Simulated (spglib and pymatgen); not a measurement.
```cif
data_H12Br6Tb6
_chemical_formula_sum 'Tb6 H12 Br6'
_space_group_name_H-M_alt 'R-3m :H'
_space_group_IT_number 166
_space_group_name_Hall '-R 3 2"'
_cell_length_a 3.77126
_cell_length_b 3.77126
_cell_length_c 31.36808
_cell_angle_alpha 90.000
_cell_angle_beta 90.000
_cell_angle_gamma 120.000
loop_
_atom_site_label
_atom_site_type_symbol
_atom_site_symmetry_multiplicity
_atom_site_Wyckoff_symbol
_atom_site_fract_x
_atom_site_fract_y
_atom_site_fract_z
_atom_site_occupancy
Tb1 Tb 6 c 0.00000 0.00000 0.11532 1
H1 H 6 c 0.00000 0.00000 0.18623 1
H2 H 6 c 0.00000 0.00000 0.45475 1
Br1 Br 6 c 0.00000 0.00000 0.27988 1
```

What layers does a cut along (001) meet, and what is the surface unit cell?

Surface mesh 3.771 Å × 3.771 Å, angle 120.0°, area 12.32 Å². The stacking repeats (up to a lateral shift) every 10.456 Å. Layers (atoms within 0.1 Å grouped), per mesh:

| layer | height (Å) | atoms | gap to next (Å) |
|---|---|---|---|
| 1 | 0.00 | Br | 1.94 |
| 2 | 1.94 | Tb | 0.19 |
| 3 | 2.13 | H | 0.81 |
| 4 | 2.94 | H | 1.23 |
| 5 | 4.16 | H | 0.81 |
| 6 | 4.97 | H | 0.19 |
| 7 | 5.16 | Tb | 1.94 |
| 8 | 7.10 | Br | 3.35 |

Structure: Materials Project mp-642807, relaxed with DFT. Analysis: spglib and pymatgen, 0.01 Å.
